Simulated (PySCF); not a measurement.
hydroxy(silylmethyl)silane (CH₈OSi₂), SMILES O[SiH2]C[SiH3]. Atoms are numbered in the order given.

```xyz
12

O      2.4973     0.5274     0.2015
Si     0.8490     0.6474     0.4452
C     -0.1273    -0.5953    -0.5674
Si    -1.9819    -0.6412    -0.2379
H      2.8299     0.8087    -0.6581
H      0.3563     2.0223     0.1075
H      0.6495     0.3815     1.8955
H      0.0233    -0.3898    -1.6437
H      0.2857    -1.6031    -0.3766
H     -2.2502    -0.9870     1.1911
H     -2.6511    -1.6592    -1.1041
H     -2.5970     0.6919    -0.5208
```
Charge 0, spin multiplicity 1.

The structure is a stationary point at r2SCAN-D4/def2-SVP. Other conformers were not sampled.

Two levels are set side by side: PBE/pcSseg-1 (PySCF) and PBE0/pcSseg-1 (PySCF). GIAO shifts against H2O (¹⁷O), TMS (²⁹Si), TMS (¹H), TMS (¹³C) at the same level; non-relativistic, no solvent, atoms listed together averaged. Differences are taken from unrounded values.

| quantity | PBE0 | PBE | PBE minus PBE0 |
|---|---|---|---|
| δ(¹⁷O) of O1 (ppm) | 29.2 | 38.3 | 9.1 |
| δ(²⁹Si) of Si2 (ppm) | -9.5 | -9.4 | 0.1 |
| δ(¹³C) of C3 (ppm) | -2.7 | -1.2 | 1.4 |
| δ(²⁹Si) of Si4 (ppm) | -74.7 | -79.8 | -5.1 |
| δ(¹H) of H5 (ppm) | 1.00 | 0.85 | -0.15 |

Rough cost on one machine, each run with all the roots and properties that it gave: PBE0 against PBE within a factor of 2.
